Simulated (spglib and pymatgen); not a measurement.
Total pair distribution g(r) of the ideal crystal, all pairs weighted alike, broadened by a Gaussian of σ = 0.08 Å:

```
r (Å)  g(r)
-----  ----
2.0    0.00
2.1    0.01
2.2    0.25
2.3    2.27
2.4    4.37
2.5    1.80
2.6    0.16
2.7    0.03
2.8    0.37
2.9    1.17
3.0    1.61
3.1    2.06
3.2    0.88
3.3    0.10
3.4    0.39
3.5    1.40
3.6    1.10
3.7    0.54
3.8    0.72
3.9    1.18
4.0    2.85
4.1    1.80
4.2    0.24
4.3    0.01
4.4    0.01
4.5    0.24
4.6    1.86
4.7    3.19
4.8    1.30
4.9    0.73
5.0    1.57
5.1    1.21
5.2    0.38
5.3    0.55
5.4    0.74
5.5    0.90
5.6    0.75
5.7    0.26
5.8    0.28
5.9    0.16
6.0    0.16
```

Q: Which structure gives this pair distribution?
A. Ce4Se3O4, Amm2 (No. 38), a = 8.6095 Å, b = 3.9510 Å, c = 12.6583 Å, α = β = γ = 90.00°
B. MnSeO4, Cmcm (No. 63), a = 5.5598 Å, b = 8.3772 Å, c = 6.7801 Å, α = β = γ = 90.00°
C. Ce2SeO2, P-3m1 (No. 164), a = b = 4.0240 Å, c = 7.1053 Å, α = β = 90.00°, γ = 120.00°
D. TeSeO4, Ima2 (No. 46), a = 6.7424 Å, b = 12.5179 Å, c = 4.4176 Å, α = β = γ = 90.00°

A: C, Ce2SeO2, P-3m1 (No. 164), a = b = 4.0240 Å, c = 7.1053 Å, α = β = 90.00°, γ = 120.00°

Other candidates: TeSeO4, DFT-relaxed, Materials Project mp-1539101; Ce4Se3O4, DFT-relaxed, Materials Project mp-552177; MnSeO4, DFT-relaxed, Materials Project mp-555327.

Coordinates from mp-754640 of the Materials Project (computed, not measured). Worked out with spglib and pymatgen to 0.01 Å.
